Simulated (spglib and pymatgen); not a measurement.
Co$_{2}$PS$_{3}$ in P2₁

Space group P2₁ (No. 4); a = 5.431 Å, b = 5.464 Å, c = 5.484 Å, α = γ = 90.00°, β = 90.34°

| atom | site | symmetry | x | y | z |
|---|---|---|---|---|---|
| Co | 2a | 1 | 0.4964 | 0.0010 | 0.2485 |
| Co | 2a | 1 | 0.0009 | 0.4973 | 0.2455 |
| P | 2a | 1 | 0.1124 | 0.1153 | 0.1330 |
| S | 2a | 1 | 0.6170 | 0.3865 | 0.3622 |
| S | 2a | 1 | 0.1115 | 0.3866 | 0.6374 |
| S | 2a | 1 | 0.3827 | 0.6133 | 0.1364 |

Decompose the zone-centre vibrations into irreducible representations and say which are IR or Raman active.

Point group 2, 12 atoms in the primitive cell, 36 modes. Γ = 18A + 18B. Acoustic: A + 2B. IR active: 17A + 16B. Raman active: 17A + 16B. Silent: none. (Labels as in phonopy's character tables, standard setting.)

Coordinates from mp-1226453 of the Materials Project (computed, not measured). Worked out with spglib and pymatgen to 0.01 Å.
